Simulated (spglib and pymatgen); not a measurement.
Film: Rb2TaCuS4, Fddd, origin choice 1 (No. 70), a = 5.6126 Å, b = 13.8416 Å, c = 24.3265 Å, α = β = γ = 90.00°.

Substrate: GaAs, F-43m (No. 216), a = b = c = 5.7502 Å, α = β = γ = 90.00°; face (111).

**Question.** How well do low-index faces of Rb2TaCuS4 match GaAs (111)? Give a small common cell within about 3 % in length and 1 % in angle.

**Answer.** One answer among several that fit: lattice matching after Zur and McGill, cells up to 250 Å², about 3 % in length and 1 % in angle, strain as put on the film; geometry alone, chemistry at the interface ignored.

```json
[
 {"film face": "(100)", "film meshes": "1", "substrate meshes": "12", "area (Å²)": "171.8", "side 1 (Å)": "14.09", "side 2 (Å)": "14.09", "angle (°)": "60.0", "strain 1 (%)": "+1.8", "strain 2 (%)": "+0.6"},
 {"film face": "(010)", "film meshes": "none", "substrate meshes": "–", "area (Å²)": "–", "side 1 (Å)": "–", "side 2 (Å)": "–", "angle (°)": "–", "strain 1 (%)": "–", "strain 2 (%)": "–"},
 {"film face": "(001)", "film meshes": "none", "substrate meshes": "–", "area (Å²)": "–", "side 1 (Å)": "–", "side 2 (Å)": "–", "angle (°)": "–", "strain 1 (%)": "–", "strain 2 (%)": "–"},
 {"film face": "(110)", "film meshes": "none", "substrate meshes": "–", "area (Å²)": "–", "side 1 (Å)": "–", "side 2 (Å)": "–", "angle (°)": "–", "strain 1 (%)": "–", "strain 2 (%)": "–"}
]
```

GaAs: Coordinates from mp-2534 of the Materials Project (computed, not measured).

Structure: Materials Project mp-11923, relaxed with DFT. By spglib and pymatgen, symprec 0.01 Å.
